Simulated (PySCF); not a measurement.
Gas-phase reaction: 6 Cl + C₄H₆ (butadiene) = 3 CHCl₂ + CH₃

Method: PySCF energies (xtb for GFN2) plus ideal-gas RRHO corrections (1 bar). † marks an energy on the PBE0/def2-TZVP geometry and frequencies; other levels use their own. MP2 and CCSD(T) freeze the core. Open shells (unrestricted): Cl (multiplicity 2, electronic degeneracy 6), CHCl₂ (multiplicity 2), CH₃ (multiplicity 2); the rest are closed-shell singlets. GFN2 has no spin-polarisation term. Spin-orbit splitting is ignored; it lowers the true energy and changes the entropy of Cl. CHCl₂: computed as isolated molecules; such fragments, hydroxides, amides, oligomers or adducts are transient or little studied in the gas. MP2 isn't extrapolated to the basis-set limit; its ΔH°(298 K) is -296.2 kJ in def2-SVP and -440.3 kJ in def2-TZVPP. CCSD(T) isn't extrapolated to the basis-set limit; its ΔH°(298 K) is -261.3 kJ in def2-SVP and -383.1 kJ in def2-TZVPP. The harmonic model lacks anharmonicity and excited electronic states, which grow with temperature; levels with a mode under 35 cm⁻¹ are left out. Internal rotation in C₄H₆ (butadiene) is treated as a harmonic vibration of one conformer, which makes the entropy rough.

ΔH° and ΔS° at 298 K: CCSD(T)/def2-TZVPP† -383 kJ, -246 J/K; GFN2-xTB -371 kJ, -248 J/K; HF/def2-TZVP† -135 kJ, -246 J/K; MP2/def2-TZVPP† -440 kJ, -246 J/K; PBE/def2-SVP -515 kJ, -245 J/K.

Q: With the heat capacities included, give log10 K (1 bar) at 600, 1000, 1400, 1800, 2500 K from CCSD(T)/def2-TZVPP†, GFN2-xTB, HF/def2-TZVP†, MP2/def2-TZVPP†, PBE/def2-SVP.

A: 
```tsv
T (K)	CCSD(T)/def2-TZVPP†	GFN2-xTB	HF/def2-TZVP†	MP2/def2-TZVPP†	PBE/def2-SVP
600	20.4	19.3	-1.1	25.4	32.0
1000	7.0	6.3	-6.0	10.0	13.9
1400	1.1	0.6	-8.1	3.3	6.1
1800	-2.2	-2.6	-9.4	-0.5	1.7
2500	-5.6	-5.8	-10.7	-4.4	-2.7
```
